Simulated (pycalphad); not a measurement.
An equivalent pycalphad script:

```python
from pycalphad import Database, equilibrium, calculate, variables as v
import numpy as np
db = Database('COST507.tdb')
comps = ['CU', 'ZN', 'VA']
phases = ['BCC_B2', 'CUZN_GAMMA', 'FCC_A1', 'HCP_A3', 'HCP_ZN', 'LIQUID']
eq = equilibrium(db, comps, phases, {v.X('ZN'): 0.918, v.T: np.arange(1450, 349, -25), v.P: 101325, v.N: 1}, output=['HM', 'SM'])
```

Computed with pycalphad from the COST 507 light-alloy database (1999), at 1 atm. No gas phase is included, though pure Zn would boil below 1177 °C. The data set is of 1999 and partly superseded. Amounts are mole fractions of atoms. Diffusion is slow at the low end, where real alloys seldom reach equilibrium.

Results at three of the temperatures:

```
T = 1325.00 K, P = 101325 Pa, N = 1 mol of atoms
G = -91249 J/mol, H = 35322 J/mol, S = 95.53 J/(mol K)  (SER reference)
chemical potentials (J/mol): Cu -112609, Zn -89342
phase             fraction      x(Cu)      x(Zn)
LIQUID              1.0000     0.0820     0.9180
```

```
T = 950.00 K, P = 101325 Pa, N = 1 mol of atoms
G = -57270 J/mol, H = 23608 J/mol, S = 85.13 J/(mol K)  (SER reference)
chemical potentials (J/mol): Cu -80372, Zn -55206
phase             fraction      x(Cu)      x(Zn)
LIQUID              1.0000     0.0820     0.9180
```

```
T = 500.00 K, P = 101325 Pa, N = 1 mol of atoms
G = -25175 J/mol, H = 3058 J/mol, S = 56.47 J/(mol K)  (SER reference)
chemical potentials (J/mol): Cu -57176, Zn -22316
phase             fraction      x(Cu)      x(Zn)
HCP_A3              0.5656     0.1392     0.8608
HCP_ZN              0.4344     0.0075     0.9925
```

Changes of the phase set, refined by bisection:

```
T (°C)  phases above    phases below
------  ------------  --------------
558.3         liquid    hcp + liquid
421.3   hcp + liquid  hcp + hcp (Zn)
```

HCP_A3 is hcp; HCP_ZN is hcp (Zn). In Cu-Zn the hcp model also describes the ε phase near CuZn₄.
